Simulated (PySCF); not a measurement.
Gas-phase reaction: GaH₃.NH₃ ⇌ GaH + 2 H₂ + NH

Energies from PySCF, thermal terms from the rigid-rotor harmonic-oscillator model, ideal gas at 1 bar. † marks an energy on the PBE0/def2-TZVP geometry and frequencies; other levels use their own. Open shells (unrestricted): NH (multiplicity 3); the rest are closed-shell singlets. B3LYP is the form with VWN-RPA correlation. Ga: all electrons, no relativistic terms. Adducts (GaH₃.NH₃) have no counterpoise correction, and HF, PBE, BLYP, B3LYP and PBE0 lack dispersion. GaH₃.NH₃, GaH: computed as isolated molecules; such fragments, hydroxides, amides, oligomers or adducts are transient or little studied in the gas. The harmonic model lacks anharmonicity and excited electronic states, which grow with temperature; levels with a mode under 35 cm⁻¹ are left out. Soft modes under 120 cm⁻¹ make the harmonic entropy rough for GaH₃.NH₃.

ΔH° and ΔS° at 298 K: B3LYP/def2-TZVP† 523 kJ, 358 J/K; PBE/def2-SVP 600 kJ, 359 J/K; PBE0/def2-SVP† 599 kJ, 358 J/K.

With the heat capacities included, give log10 K (1 bar) at 600, 1000, 1600, 1800, 2000 K from B3LYP/def2-TZVP†, PBE/def2-SVP, PBE0/def2-SVP†.


```
T (K)  B3LYP/def2-TZVP†  PBE/def2-SVP  PBE0/def2-SVP†
-----  ----------------  ------------  --------------
600               -26.5         -33.2           -33.2
1000               -8.1         -12.2           -12.1
1600                2.1          -0.4            -0.4
1800                4.0           1.7             1.7
2000                5.4           3.4             3.4
```
